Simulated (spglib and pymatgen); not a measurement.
This cell was written in a non-standard basis with a shifted origin.

```
Ca2Bi
1.0
   -2.42554     2.42554     8.50766
    4.85107     0.00000     0.00000
   -2.42554     7.27660    -8.50766
Bi Ca
4 8
Cartesian
 -1.14335   6.83811  -4.23290
 -3.56889   9.26365  -0.36192
  1.28218   4.41258  -0.36192
  1.28218   4.41258   4.27476
  3.70767   1.98709  -1.00765
  1.28213   6.83816  -6.55124
  1.28214   1.98710   1.95642
 -1.14340   6.83816  -1.00765
 -1.14340   4.41263   1.95642
 -1.14340   1.98710   4.92049
 -3.56894   6.83817   1.95642
  1.28213   4.41263  -3.58717
```

Question: Determine the space group and list the independent atoms.

Answer: Tetragonal, point group 4/mmm, Pearson symbol tI12; the primitive cell holds 6 atoms. Sites, in one of the equivalent choices of origin:

Space group I4/mmm (No. 139); a = b = 4.8511 Å, c = 17.0153 Å, α = β = γ = 90.00°

| atom | site | symmetry | x | y | z |
|---|---|---|---|---|---|
| Ca | 4e | 4mm | 0.0000 | 0.0000 | 0.3258 |
| Ca | 4c | mmm. | 0.0000 | 0.5000 | 0.0000 |
| Bi | 4e | 4mm | 0.0000 | 0.0000 | 0.1362 |

Structure: Materials Project mp-569535, relaxed with DFT. Analysis: spglib and pymatgen, 0.01 Å.
